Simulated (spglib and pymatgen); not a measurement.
Space group P-62m (No. 189); a = 8.369 Å, b = 8.369 Å, c = 3.960 Å, α = 90.00°, β = 90.00°, γ = 120.00°

```
atom  site  symmetry       x       y       z
----  ----  --------  ------  ------  ------
Tb      3g       m2m  0.5984  0.5984  0.5000
Tb      3f       m2m  0.2343  0.2343  0.0000
Co      1b      -62m  0.0000  0.0000  0.5000
Te      2c      -6..  0.3333  0.6667  0.0000
```

In the conventional cell, repeated periodically, the Tb atom at (0.2343, 0.2343, 0.0000) of the first cell is replaced by Sc; no atom relaxes.

Question: Which space group has the crystal after this change?

Answer: Orthorhombic, point group mm2 (order 4, from 12), Pearson symbol oS18. Geometry alone; nothing is said of energy. Sites in one of the equivalent settings:

Space group Amm2 (No. 38); a = 3.960 Å, b = 14.496 Å, c = 8.369 Å, α = 90.00°, β = 90.00°, γ = 90.00°

```tsv
atom	site	symmetry	x	y	z
Tb	4e	m..	0.5000	0.2008	0.2008
Tb	2b	mm2	0.5000	0.5000	0.0984
Tb	4d	m..	0.0000	0.3829	0.3829
Sc	2a	mm2	0.0000	0.0000	0.2343
Co	2b	mm2	0.5000	0.5000	0.5000
Te	4d	m..	0.0000	0.3333	0.0000
```

The structure is the DFT-relaxed one (GGA, GGA+U or r2SCAN) of Materials Project entry mp-1079253. Worked out with spglib and pymatgen to 0.01 Å.
